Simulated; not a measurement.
# ZnS/MgS: band offsets and transmission through a thin layer

Aim: the band alignment of ZnS/MgS and what a thin layer of the second crystal passes. The lead is ZnS zinc blende(001) and the layer set into it MgS zinc blende(001), on a common net of side 4.031 Å (+4.6 % and +0.0 % against typed lattice constants near PBE's). Layer spacings come from each crystal relaxed along the normal on that net, and the joins take bond lengths estimated from both crystals. The first steps treat the bulk crystals alone.

Calculated with an electronic-structure code; PBE DFT, plane waves, PAW files, in the first sound run; inputs show where later runs differ.

This is a report of a sequence of runs, with most program output left out.

## (1) Set-up

It takes space group I-4m2 (No. 119, tetragonal). Conventional cell: a = 4.031 Å, b = 4.031 Å, c = 5.275 Å, α = 90.00°, β = 90.00°, γ = 90.00°. Zn has 4 S at 2.41 Å nearest. S has 4 Zn at 2.41 Å nearest. Farther neighbours and most contacts between anions are not listed.

As a file:

```cif
data_structure
_symmetry_space_group_name_H-M 'P 1'
_symmetry_Int_Tables_number 1
_cell_length_a 4.0310
_cell_length_b 4.0310
_cell_length_c 5.2745
_cell_angle_alpha 90.000
_cell_angle_beta 90.000
_cell_angle_gamma 90.000
_cell_volume 85.71
loop_
_atom_site_label
_atom_site_type_symbol
_atom_site_fract_x
_atom_site_fract_y
_atom_site_fract_z
_atom_site_occupancy
Zn1 Zn 0.00000 0.00000 0.00000 1
S2 S 0.50000 0.00000 0.25000 1
Zn3 Zn 0.50000 0.50000 0.50000 1
S4 S 0.00000 0.50000 0.75000 1
```

## (2) Relaxing along the normal, strain 0.046, crystal ZnS zinc blende(001)

The crystal is held to the common net and relaxed along the normal.

Input file input.yaml:

```yaml
crystal:
  lattice:
    - [4.031, 0.0, 0.0]
    - [0.0, 4.031, 0.0]
    - [0.0, 0.0, 5.2745135911]
  atoms:
    - { symbol: Zn, position: [0.0, 0.0, 0.0] }
    - { symbol: S, position: [0.5, 0.0, 0.25] }
    - { symbol: Zn, position: [0.5, 0.5, 0.5] }
    - { symbol: S, position: [0.0, 0.5, 0.75] }
kpoints:
  mp_grid: { grid: [6, 6, 4] }
scf:
  occupations: { method: fixed }
  max_iter: 120
hamiltonian:
  xc: pbe
output: {}
relax:
  f_tol: 0.01
  max_steps: 40
  cell: { fix: [a, b, angles] }
```

On the command line:

```sh
$ dft run input.yaml --threads 4 --pin off --max-ram 10240MiB --backend cpu --events-out ev --progress --plain --runs-dir out
```

It took 6.2 s on 4 threads of Arm Neoverse V1, shared host; peak memory 0.42 GiB; 21 s of CPU time.

The steps of the relaxation:

| step | energy less that of the first step (eV) | largest force component (eV/Å) | pressure (GPa) | volume (Å³) |
| --- | --- | --- | --- | --- |
| 1 | 0.0000 | 0.0000 | -3.80 | 85.71 |
| 2 | -0.0116 | 0.0000 | -3.00 | 84.36 |
| 3 | -0.0140 | 0.0000 | -2.42 | 83.44 |
| 4* | -0.0133 | 0.0000 | -2.42 | 83.44 |

Relaxation steps marked * repeat the geometry before them on a plane-wave basis chosen anew for their cell, so energy and pressure can jump there.

Forces are held to the 16 operations that the run works with; a distortion that breaks them can't arise in this run.

| conventional cell, symmetrised | before | after | change |
| --- | --- | --- | --- |
| a (Å) | 4.031 | 4.031 | +0.0 % |
| b (Å) | 4.031 | 4.031 | +0.0 % |
| c (Å) | 5.275 | 5.135 | -2.6 % |
| volume (Å³/atom) | 21.43 | 20.86 | -2.6 % |

The relaxed structure:

```xyz
4
Lattice="4.0310 0.0000 0.0000 0.0000 4.0310 0.0000 0.0000 0.0000 5.1350" Properties=species:S:1:pos:R:3 pbc="T T T"
Zn    0.0000    0.0000    0.0000
S     2.0155    0.0000    1.2838
Zn    2.0155    2.0155    2.5675
S     0.0000    2.0155    3.8513
```

Numbers from this step:

```
free energy  : -8445.3772 eV
Fermi energy : 5.262 eV
pressure     : -2.416 GPa
```

## (3) Band edges, strain 0.046, crystal ZnS zinc blende(001)

The band edges of this cell are searched, off the mesh as well.

Input file input.yaml:

```yaml
crystal:
  lattice:
    - [4.031, 0.0, 0.0]
    - [0.0, 4.031, 0.0]
    - [0.0, 0.0, 5.1350486281]
  atoms:
    - { symbol: Zn, position: [0.0, 0.0, 0.0] }
    - { symbol: S, position: [0.5, 0.0, 0.25] }
    - { symbol: Zn, position: [0.5, 0.5, 0.5] }
    - { symbol: S, position: [0.0, 0.5, 0.75] }
kpoints:
  mp_grid: { grid: [6, 6, 6] }
  band_path: { path: [VBM, CBM], npoints: 24 }
scf:
  occupations: { method: fixed }
  max_iter: 120
hamiltonian:
  xc: pbe
output:
  eigenvalues: true
checkpoint:
  write: ZnS.run
  compress: false
  write_wavefunctions: false
```

It took 5.9 s on 4 threads; peak memory 0.41 GiB; 22 s of CPU time.

This step gave:

- free energy: -8445.3776 eV
- gap on the k-mesh: 1.649 eV
- gap on path: 1.649 eV, by band count; negative where bands overlap
- edge places on path: 0, 0 1/A along the path

Levels at VBM (eV): -6.32, -6.32, -6.29, -6.27, -6.03, -6.03, -5.89, -5.87, -5.80, -5.59, -4.10, -2.52, -2.52, -0.29, -0.29, 0.00, 1.65, 3.09, 3.23, 6.29.

The searched edges give 1.65 eV, as on the mesh.

## (4) Relaxing along the normal, strain 0.0001, crystal MgS zinc blende(001)

System of this step: MgS. It takes space group F-43m (No. 216, cubic). The conventional cell has a = 5.700 Å, b = 5.700 Å, c = 5.700 Å, α = 90.00°, β = 90.00°, γ = 90.00°. Nearest to Mg lie 4 S at 2.47 Å. Nearest to S lie 4 Mg at 2.47 Å. Farther neighbours and most contacts between anions are not listed.

Input file input.yaml:

```yaml
crystal:
  lattice:
    - [4.031, 0.0, 0.0]
    - [0.0, 4.031, 0.0]
    - [0.0, 0.0, 5.6995135911]
  atoms:
    - { symbol: Mg, position: [0.0, 0.0, 0.0] }
    - { symbol: S, position: [0.5, 0.0, 0.25] }
    - { symbol: Mg, position: [0.5, 0.5, 0.5] }
    - { symbol: S, position: [0.0, 0.5, 0.75] }
kpoints:
  mp_grid: { grid: [6, 6, 4] }
scf:
  occupations: { method: fixed }
  max_iter: 120
hamiltonian:
  xc: pbe
output: {}
relax:
  f_tol: 0.01
  max_steps: 40
  cell: { fix: [a, b, angles] }
```

Wall time 3.7 s (4 threads); peak memory 0.47 GiB.

Little changed from the start: no atom moved by 0.005 Å and no cell edge by 0.1 %.

Numbers from this step:

```
free energy  : -5657.4413 eV
Fermi energy : 2.973 eV
pressure     : -0.04052 GPa
```

## (5) Band edges, strain 0.0001, crystal MgS zinc blende(001)

The band edges of the next crystal.

input.yaml: that of step 4 with these lines changed.

```diff
@@ -4,3 +4,3 @@
     - [0.0, 4.031, 0.0]
-    - [0.0, 0.0, 5.6995135911]
+    - [0.0, 0.0, 5.6953139903]
   atoms:
@@ -12,2 +12,3 @@
   mp_grid: { grid: [6, 6, 4] }
+  band_path: { path: [VBM, CBM], npoints: 24 }
 scf:
@@ -17,6 +18,7 @@
   xc: pbe
-output: {}
-relax:
-  f_tol: 0.01
-  max_steps: 40
-  cell: { fix: [a, b, angles] }
+output:
+  eigenvalues: true
+checkpoint:
+  write: MgS.run
+  compress: false
+  write_wavefunctions: false
```

Run time: 7.4 s. Hardware: 4 threads; peak memory 0.45 GiB.

This step gave:

* gap on the k-mesh: 3.368 eV
* gap on path: 3.368 eV, by band count; negative where bands overlap

Levels at VBM (eV): -2.75, -1.01, -1.01, 0.00, 0.00, 0.00, 3.37, 3.90, 5.61, 7.88.

The searched edges give 3.37 eV, as on the mesh.

## (6) Transmission through the layer, stack ZnS 14 / MgS 2, barrier thickness 2.94 Å

This step: PBE DFT, plane waves, PAW files; ballistic transmission by layer matching, the first crystal as both leads.

System of this step: ZnS (14) / MgS (2). The cell holds 16 atoms: 8 S, 7 Zn and 1 Mg. Its edges and angles: a = 4.031 Å, b = 4.031 Å, c = 20.808 Å, α = 90.0°, β = 90.0°, γ = 90.0°. Regions: 0: ZnS, 14 atoms (7 S and 7 Zn); 1: MgS, 2 atoms (1 S and 1 Mg). The structure's axis is c.

The layer is set into the first crystal, whose middle serves as both leads. T(E) is solved over a window about the lead's gap, at the wavevectors (0, 0).

Input file input.yaml:

```yaml
crystal:
  lattice:
    - [4.031, 0.0, 0.0]
    - [0.0, 4.031, 0.0]
    - [0.0, 0.0, 20.8078074341]
  atoms:
    - { symbol: S, position: [0.5, 0.0, 0.0] }
    - { symbol: Zn, position: [0.5, 0.5, 0.0616961764] }
    - { symbol: S, position: [0.0, 0.5, 0.1233923527] }
    - { symbol: Zn, position: [0.0, 0.0, 0.1850885291] }
    - { symbol: S, position: [0.5, 0.0, 0.2467847054] }
    - { symbol: Zn, position: [0.5, 0.5, 0.3084808818] }
    - { symbol: S, position: [0.0, 0.5, 0.3701770581] }
    - { symbol: Zn, position: [0.0, 0.0, 0.4318732345] }
    - { symbol: S, position: [0.5, 0.0, 0.4935694108] }
    - { symbol: Zn, position: [0.5, 0.5, 0.5552655872] }
    - { symbol: S, position: [0.0, 0.5, 0.6169617636] }
    - { symbol: Zn, position: [0.0, 0.0, 0.6786579399] }
    - { symbol: S, position: [0.5, 0.0, 0.7403541163] }
    - { symbol: Zn, position: [0.5, 0.5, 0.8020502926] }
    - { symbol: S, position: [0.0, 0.5, 0.8585827874] }
    - { symbol: Mg, position: [0.0, 0.0, 0.9270103958] }
kpoints:
  mp_grid: { grid: [6, 6, 1] }
scf:
  occupations: { method: fixed }
  max_iter: 120
hamiltonian:
  xc: pbe
output:
  eigenvalues: true
  transmission:
    leads: [[6, 8]]
    kpoints: [[0.0, 0.0]]
    e_range: [-1.5, 3.6]
    de: 0.06
  write_potential: true
  write_density: true
  volumetric_format: npy
```

The job ended after 26 s (4 threads; peak memory 1.1 GiB).

A gap read on the k-mesh alone can miss the band edges.

This step gave:

```
free energy                                     : -32387.4651 eV
Fermi energy                                    : 5.014 eV
gap on the k-mesh                               : 1.792 eV
potential step in the lower lead                : 7.2 meV
slowest decay in the lead, at its filling level : 0.1324 Å⁻¹
```

One spin. Table of transmission, mean over the listed wavevectors by energy, zero at the highest filled level on the SCF mesh:

energy (eV), transmission, mean over the listed wavevectors and a bar:
```
    -1.50       1.32 ######################
    -1.32       1.35 #######################
    -1.14       1.38 #######################
    -0.96       1.39 #######################
    -0.90       1.39 #######################
    -0.78       1.38 #######################
    -0.60       1.35 #######################
    -0.42       1.22 #####################
    -0.24       0.89 ###############
    -0.12       0.63 ##########
     0.00       0.49 ########
     0.06       0.33 ######
     0.24       0.00 
     0.42       0.00 
     0.60       0.00 
     0.78       0.00 
     0.96       0.00 
     1.14       0.00 
     1.32       0.00 
     1.50       0.00 
     1.68       0.00 
     1.86       0.94 ################
     2.04       0.97 ################
     2.22       0.98 ################
     2.34       0.98 ################
     2.52       0.99 #################
     2.70       0.99 #################
     2.88       0.98 ################
     3.06       0.81 ##############
     3.24       1.22 ####################
     3.36       1.79 ##############################
     3.42       1.76 #############################
     3.60       1.74 #############################
```

Lower lead, k parallel (0, 0); values up to 1.5 1/Å, a degenerate pair printed once or twice; energies at which all values exceed this have no row. The Im kz of the slowest decaying states by energy, zero at the highest filled level on the SCF mesh:

| energy (eV) | decay 1 (Å⁻¹) | decay 2 (Å⁻¹) | decay 3 (Å⁻¹) | decay 4 (Å⁻¹) |
| --- | --- | --- | --- | --- |
| -1.380 | 1.07 | 1.08 | 1.45 | 1.45 |
| -1.200 | 0.995 | 1.10 | 1.44 | 1.44 |
| -1.020 | 0.952 | 1.09 | 1.43 | 1.43 |
| -0.780 | 0.908 | 1.06 | 1.42 | 1.42 |
| -0.600 | 0.880 | 1.03 | 1.41 | 1.41 |
| -0.420 | 0.855 | 1.00 | 1.40 | 1.40 |
| -0.180 | 0.824 | 0.961 | 1.38 | 1.38 |
| 0.000 | 0.188 | 0.188 | 0.803 | 0.928 |
| 0.180 | 0.0536 | 0.262 | 0.262 | 0.783 |
| 0.420 | 0.105 | 0.328 | 0.328 | 0.761 |
| 0.600 | 0.122 | 0.366 | 0.366 | 0.748 |
| 0.780 | 0.131 | 0.398 | 0.398 | 0.748 |
| 1.020 | 0.131 | 0.432 | 0.432 | 0.710 |
| 1.200 | 0.125 | 0.453 | 0.453 | 0.680 |
| 1.380 | 0.110 | 0.471 | 0.471 | 0.649 |
| 1.620 | 0.0730 | 0.490 | 0.491 | 0.606 |
| 1.800 | 0.503 | 0.503 | 0.571 | 1.25 |
| 1.980 | 0.513 | 0.513 | 0.535 | 1.23 |
| 2.220 | 0.481 | 0.524 | 0.524 | 1.21 |
| 2.400 | 0.437 | 0.530 | 0.530 | 1.20 |
| 2.580 | 0.387 | 0.534 | 0.534 | 1.18 |
| 2.820 | 0.306 | 0.538 | 0.538 | 1.16 |
| 3.000 | 0.225 | 0.539 | 0.539 | 1.15 |
| 3.180 | 0.0676 | 0.538 | 0.538 | 1.13 |
| 3.420 | 0.536 | 0.536 | 1.11 | 1.11 |
| 3.600 | 0.532 | 0.532 | 1.10 | 1.10 |

Lower lead, k parallel (0, 0). Re kz of states that move upwards against energy, zero at the highest filled level on the SCF mesh:

| energy (eV) | channel 1 (Å⁻¹) | channel 2 (Å⁻¹) | channel 3 (Å⁻¹) |
| --- | --- | --- | --- |
| -1.50 | -0.649 | -0.649 | -0.416 |
| -1.38 | -0.606 | -0.605 | -0.390 |
| -1.20 | -0.541 | -0.541 | -0.351 |
| -1.08 | -0.499 | -0.499 | -0.325 |
| -0.96 | -0.456 | -0.456 | -0.299 |
| -0.84 | -0.412 | -0.412 | -0.274 |
| -0.66 | -0.343 | -0.343 | -0.235 |
| -0.54 | -0.292 | -0.292 | -0.210 |
| -0.42 | -0.235 | -0.235 | -0.183 |
| -0.24 | -0.142 | -0.119 | -0.118 |
| -0.12 | -0.111 | - | - |
| 0.00 | -0.0744 | - | - |
| 0.18 | - | - | - |
| 0.30 | - | - | - |
| 0.42 | - | - | - |
| 0.54 | - | - | - |
| 0.72 | - | - | - |
| 0.84 | - | - | - |
| 0.96 | - | - | - |
| 1.14 | - | - | - |
| 1.26 | - | - | - |
| 1.38 | - | - | - |
| 1.56 | - | - | - |
| 1.68 | - | - | - |
| 1.80 | 0.0402 | - | - |
| 1.92 | 0.0842 | - | - |
| 2.10 | 0.129 | - | - |
| 2.22 | 0.154 | - | - |
| 2.34 | 0.178 | - | - |
| 2.52 | 0.213 | - | - |
| 2.64 | 0.235 | - | - |
| 2.76 | 0.257 | - | - |
| 2.94 | 0.289 | - | - |
| 3.06 | 0.311 | - | - |
| 3.18 | 0.334 | - | - |
| 3.30 | -0.952 | 0.356 | - |
| 3.48 | -1.10 | -0.841 | 0.392 |
| 3.60 | -1.04 | -0.785 | 0.418 |

At the listed wavevectors the lead's channels close after +0.06 eV and open again at +1.80 eV (grid energies). Its valence band reaches above the zero since the cell's top filled level lies under the lead's edge, as confinement in a finite cell can make it. At +2.00 eV, 0.2 eV over the upper of these grid energies, the mean transmission is 0.97, and at -0.14 eV it is 0.64. In the worse lead the potential repeats within 7.2 meV, which the program lets pass.

## (7) Transmission through the layer, stack ZnS 14 / MgS 6, barrier thickness 8.64 Å

System of this step: ZnS (14) / MgS (6). The cell holds 20 atoms: 10 S, 7 Zn and 3 Mg. Its edges and angles: a = 4.031 Å, b = 4.031 Å, c = 26.503 Å, α = 90.0°, β = 90.0°, γ = 90.0°. Regions: 0: ZnS, 14 atoms (7 S and 7 Zn); 1: MgS, 6 atoms (3 S and 3 Mg). The structure's axis is c.

A thicker layer on the same net, with the same lead.

Input file input.yaml:

```yaml
crystal:
  lattice:
    - [4.031, 0.0, 0.0]
    - [0.0, 4.031, 0.0]
    - [0.0, 0.0, 26.5031214244]
  atoms:
    - { symbol: S, position: [0.5, 0.0, 0.0] }
    - { symbol: Zn, position: [0.5, 0.5, 0.0484381495] }
    - { symbol: S, position: [0.0, 0.5, 0.0968762989] }
    - { symbol: Zn, position: [0.0, 0.0, 0.1453144484] }
    - { symbol: S, position: [0.5, 0.0, 0.1937525979] }
    - { symbol: Zn, position: [0.5, 0.5, 0.2421907474] }
    - { symbol: S, position: [0.0, 0.5, 0.2906288968] }
    - { symbol: Zn, position: [0.0, 0.0, 0.3390670463] }
    - { symbol: S, position: [0.5, 0.0, 0.3875051958] }
    - { symbol: Zn, position: [0.5, 0.5, 0.4359433452] }
    - { symbol: S, position: [0.0, 0.5, 0.4843814947] }
    - { symbol: Zn, position: [0.0, 0.0, 0.5328196442] }
    - { symbol: S, position: [0.5, 0.0, 0.5812577937] }
    - { symbol: Zn, position: [0.5, 0.5, 0.6296959431] }
    - { symbol: S, position: [0.0, 0.5, 0.6740800459] }
    - { symbol: Mg, position: [0.0, 0.0, 0.7278030952] }
    - { symbol: S, position: [0.5, 0.0, 0.7815261444] }
    - { symbol: Mg, position: [0.5, 0.5, 0.8352491937] }
    - { symbol: S, position: [0.0, 0.5, 0.8889722429] }
    - { symbol: Mg, position: [0.0, 0.0, 0.9426952922] }
kpoints:
  mp_grid: { grid: [6, 6, 1] }
scf:
  occupations: { method: fixed }
  max_iter: 120
hamiltonian:
  xc: pbe
output:
  eigenvalues: true
  transmission:
    leads: [[6, 8]]
    kpoints: [[0.0, 0.0]]
    e_range: [-1.5, 3.6]
    de: 0.06
  write_potential: true
  write_density: true
  volumetric_format: npy
  elf: true
```

It took 39 s on 4 threads; peak memory 1.5 GiB; 2.5 min of CPU time.

Numbers from this step:

```
free energy                      : -38044.9086 eV
Fermi energy                     : 4.727 eV
gap on the k-mesh                : 1.959 eV
potential step in the lower lead : 5.7 meV
```

One spin. The transmission, mean over the listed wavevectors by energy, zero at the highest filled level on the SCF mesh:

| energy (eV) | transmission, mean over the listed wavevectors |
| --- | --- |
| -1.50 | 1.19 |
| -1.32 | 2.30 |
| -1.14 | 0.513 |
| -0.96 | 0.261 |
| -0.78 | 0.188 |
| -0.60 | 0.149 |
| -0.42 | 0.121 |
| -0.24 | 0.0957 |
| -0.12 | 0.0771 |
| 0.00 | 0.0555 |
| 0.06 | 0.0425 |
| 0.24 | 0 |
| 0.42 | 0 |
| 0.60 | 0 |
| 0.78 | 0 |
| 0.96 | 0 |
| 1.14 | 0 |
| 1.32 | 0 |
| 1.50 | 0 |
| 1.68 | 0 |
| 1.86 | 0.0398 |
| 2.04 | 0.433 |
| 2.22 | 0.586 |
| 2.34 | 0.654 |
| 2.52 | 0.731 |
| 2.70 | 0.786 |
| 2.88 | 0.821 |
| 2.94 | 0.827 |
| 3.06 | 0.0462 |
| 3.24 | 0.778 |
| 3.42 | 1.18 |
| 3.48 | 1.44 |
| 3.60 | 1.29 |

ELF in the ca plane at fractional y = 0.000, with atoms of S and Zn and Mg within 0.2 Å of it. It is the smooth field of the valence electrons, not physical close to the nuclei.

Values, 6 rows by 16 columns, each cell a mean:
```
0.21 0.02 0.11 0.09 0.16 0.23 0.03 0.05 0.22 0.24 0.36 0.09 0.03 0.07 0.31 0.27
0.69 0.16 0.05 0.19 0.63 0.72 0.20 0.03 0.09 0.63 0.82 0.45 0.04 0.04 0.19 0.80
0.59 0.39 0.02 0.32 0.69 0.54 0.46 0.02 0.26 0.79 0.42 0.72 0.09 0.03 0.48 0.71
0.67 0.35 0.02 0.29 0.76 0.64 0.41 0.02 0.23 0.82 0.59 0.68 0.08 0.03 0.45 0.79
0.58 0.10 0.07 0.17 0.47 0.61 0.13 0.03 0.08 0.46 0.76 0.34 0.03 0.04 0.14 0.66
0.12 0.02 0.11 0.06 0.11 0.13 0.02 0.05 0.26 0.24 0.20 0.04 0.03 0.08 0.34 0.20
```
Columns run along c (16.0 Å, from fractional 0.40 to 1.00 of the cell), rows up along a (4.0 Å). Atoms in or near the plane, at fractional coordinates: Zn at (0.53, 0.00), S at (0.58, 0.50), Mg at (0.73, 0.00), S at (0.78, 0.50), Mg at (0.94, 0.00).

Valence density in the ca plane at fractional y = 0.000, with atoms of S and Zn and Mg within 0.2 Å of it. It is the smooth field of the valence electrons, not physical close to the nuclei.

Ten steps, logarithmic in the rise over the least value, from '0' (0 e/Å³) to '9' (33 e/Å³), each cell a mean:
```
00000000268621000000001686200000000000378500
00000000134311000000000232110000000000033111
11000000011122110000000001122110000000000112
22100000001123221000000001233221000000000123
22210000001232222100000001222221000000000132
13210000001231132100000001221221000000000232
22100000001233221000000001232221000000000123
21100000001122211000000001122210000000000122
10000000012211100000000011111100000000011111
00000000246521000000000465100000000000256300
00000001379731000000002797300000000000489610
```
Columns run along c (16.0 Å, from fractional 0.40 to 1.00 of the cell), rows up along a (4.0 Å). Atoms in or near the plane, at fractional coordinates: Zn at (0.53, 0.00), S at (0.58, 0.50), Mg at (0.73, 0.00), S at (0.78, 0.50), Mg at (0.94, 0.00).

Electrostatic potential energy in the ca plane at fractional y = 0.000, with atoms of S and Zn and Mg within 0.2 Å of it. With pseudopotentials it is smooth inside the atoms' cores, unlike the true potential.

Ten even steps from '0' (-34 eV) to '9' (10 eV), each cell a mean:
```
99999999610027999999997200169999999973001589
99999999852358999999998532589999999986324799
78999999987787789999999877887899999998778877
24899999999863237999999998732369999999997422
11599999999830104899999998501038999999996110
20589999999831203899999998402128999999995021
02699999999851016999999998610158999999997200
57899999998886568999999988865689999999888655
99999999875578899999998755688999999997556889
99999999730137999999997310379999999984102689
99999998510016999999996100159999999972000489
```
Columns run along c (16.0 Å, from fractional 0.00 to 0.60 of the cell; values clipped at the 3rd and 97th percentile), rows up along a (4.0 Å). Atoms in or near the plane, at fractional coordinates: S at (0.00, 0.50), Zn at (0.15, 0.00), S at (0.19, 0.50), Zn at (0.34, 0.00), S at (0.39, 0.50), Zn at (0.53, 0.00), S at (0.58, 0.50).

At the listed wavevectors the lead's channels close after +0.18 eV and open again at +1.86 eV (grid energies). At +2.06 eV, 0.2 eV over the upper of these grid energies, the mean transmission is 0.45, and at -0.02 eV it is 0.059. In the worse lead the potential repeats within 5.7 meV, which the program lets pass.

[end of part 1 of 3]

[Logs are printed without paths, hosts, clocks, repeated set-up lines and the standing remarks that a program may print on its own settings, such as how far it seeks lower states.]

[Hosts, paths, dates, database ids (printed as entryN), source tags and the programs' standing remarks are cut or masked in the printed files.]
